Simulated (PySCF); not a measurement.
Gas-phase reaction: SiH₂ = Si + H₂

Energies from PySCF (xtb for GFN2), thermal terms from the rigid-rotor harmonic-oscillator model, ideal gas at 1 bar. 'Table' is the NASA 1993 thermochemical table (part measured, part estimated). † marks an energy on the PBE0/def2-TZVP geometry and frequencies; other levels use their own. MP2 and CCSD(T) freeze the core. Open shells (unrestricted): Si (multiplicity 3); the rest are closed-shell singlets. GFN2 has no spin-polarisation term. Spin-orbit splitting is ignored; it lowers the true energy and changes the entropy of Si. B3LYP is the form with VWN-RPA correlation. For this reaction the table lies outside the span of B3LYP, CCSD(T), M06-2X, MP2, PBE0, r2SCAN, ωB97M-V, ωB97X-V in their largest bases here; which side is off was not settled. MP2 isn't extrapolated to the basis-set limit. CCSD(T) isn't extrapolated to the basis-set limit. The table's entry may be an old estimate for SiH₂ (not checked at source).

| level | ΔH°(298 K), kJ |
|---|---|
| table | 204.7 |
| B3LYP/def2-TZVP† | … |
| CCSD(T)/def2-SVP† | 165.9 |
| GFN2-xTB | 305.5 |
| MP2/def2-TZVPP† | … |
| PBE/def2-TZVP† | … |
| LDA/def2-TZVP† | … |
| ωB97M-V/def2-TZVP† | 197.4 |

Fill in the missing entries.


- B3LYP/def2-TZVP†, ΔH°(298 K), kJ: 183.0
- MP2/def2-TZVPP†, ΔH°(298 K), kJ: 169.5
- PBE/def2-TZVP†, ΔH°(298 K), kJ: 182.2
- LDA/def2-TZVP†, ΔH°(298 K), kJ: 223.0
